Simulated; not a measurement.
Input (CCSD(T)/cc-pVTZ):

Input for the program:
```yaml
crystal:
  periodic: [false, false, false]
  atoms:
    - {symbol: F, position_ang: [1.52215281, -0.02449207, 0.02666782]}
    - {symbol: Si, position_ang: [0.00000000, 0.00000000, 0.00000000]}
    - {symbol: F, position_ang: [-0.73994970, 1.33066329, -0.00835788]}
    - {symbol: F, position_ang: [-0.78220311, -1.30617122, -0.01830993]}
basis:
  gaussian:
    orbitals: cc-pVTZ
total_charge: 1
magnetization: {spin_polarized: false}
correlation: {method: ccsd_t, electrons: outside_noble_gas}
```

End of the output:

```
8 core orbitals not correlated
reference -15978.91806808 eV, -587.2144081024 hartree; 12, 12 occupied and 104, 104 virtual orbitals, 771 factors
second order -22.91597713 eV of doubles, -0.00000000 eV of singles
coupled cluster: 0.50 GiB planned
cycle   1  -22.29447212 eV  change    6.2e-1 eV  update   1.0e-1
cycle   2  -22.74206485 eV  change   -4.5e-1 eV  update   3.0e-2
cycle   3  -22.85210902 eV  change   -1.1e-1 eV  update   1.4e-2
cycle   4  -22.83051114 eV  change    2.2e-2 eV  update   2.9e-3
cycle   5  -22.82664781 eV  change    3.9e-3 eV  update   1.0e-3
cycle   6  -22.82747912 eV  change   -8.3e-4 eV  update   3.1e-4
cycle   7  -22.82732831 eV  change    1.5e-4 eV  update   8.5e-5
cycle   8  -22.82727372 eV  change    5.5e-5 eV  update   2.2e-5
cycle   9  -22.82728634 eV  change   -1.3e-5 eV  update   7.4e-6
perturbative correction -0.69110513 eV, -0.0253976450 hartree
Total energy: -16002.43645955 eV, -588.0786930474 hartree
```
